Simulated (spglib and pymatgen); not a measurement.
Ba₂LiOsO₆: a form to analyse

A powder of Ba2LiOsO6 is cubic.

Simulated powder pattern, Co Kα, λ = 1.79026 Å (kinematic, ideal powder, no thermal factors, no anomalous dispersion; the 18 strongest lines at most, above 1 %, up to 2θ = 90°):

```csv
2θ (°),I/Imax (%)
21.77,47
35.93,100
42.40,23
44.38,5.6
51.72,30
56.76,9.0
64.58,39
69.02,9.1
76.17,19
80.34,9.1
87.20,19
```

What lattice and cell parameters give these lines?

With 1/d² = (h² + k² + l²)/a², the values of sin²θ stand in the ratios 3 : 8 : 11 : 12 : 16 : 19 : 24 : 27 : 32 : 35 : 40. Centring F, a = b = c = 8.209 Å, α = β = γ = 90.00°. Lines: 21.77° (111), 35.93° (220), 42.40° (311), 44.38° (222), 51.72° (400), 56.76° (331), 64.58° (422), 69.02° (511)+(333), 76.17° (440), 80.34° (531), 87.20° (620). The structure behind the pattern has space group Fm-3m (No. 225); the lines alone need not fix it.

Structure: Materials Project mp-10584, relaxed with DFT. Analysis: spglib and pymatgen, 0.01 Å.
